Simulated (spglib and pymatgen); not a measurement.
```cif
data_Br16Ga4Li4
_chemical_formula_sum 'Li4 Ga4 Br16'
_space_group_name_H-M_alt 'P21/c'
_space_group_IT_number 14
_space_group_name_Hall '-P 2ybc'
_cell_length_a 7.44862
_cell_length_b 6.97606
_cell_length_c 13.71081
_cell_angle_alpha 90.000
_cell_angle_beta 92.948
_cell_angle_gamma 90.000
loop_
_atom_site_label
_atom_site_type_symbol
_atom_site_symmetry_multiplicity
_atom_site_Wyckoff_symbol
_atom_site_fract_x
_atom_site_fract_y
_atom_site_fract_z
_atom_site_occupancy
Li1 Li 4 e 0.14872 0.00962 0.37646 1
Ga1 Ga 4 e 0.29760 0.32789 0.10201 1
Br1 Br 4 e 0.31072 0.31825 0.44974 1
Br2 Br 4 e 0.18777 0.64053 0.06733 1
Br3 Br 4 e 0.06680 0.18579 0.18963 1
Br4 Br 4 e 0.56773 0.32309 0.19399 1
```

Do the factor-group analysis of the Γ-point phonons.

Point group 2/m, 24 atoms in the primitive cell, 72 modes. Γ = 18Ag + 18Bg + 18Au + 18Bu. Acoustic: Au + 2Bu. IR active: 17Au + 16Bu. Raman active: 18Ag + 18Bg. Silent: none. (Labels as in phonopy's character tables, standard setting.)

Coordinates from mp-28326 of the Materials Project (computed, not measured). By spglib and pymatgen, symprec 0.01 Å.
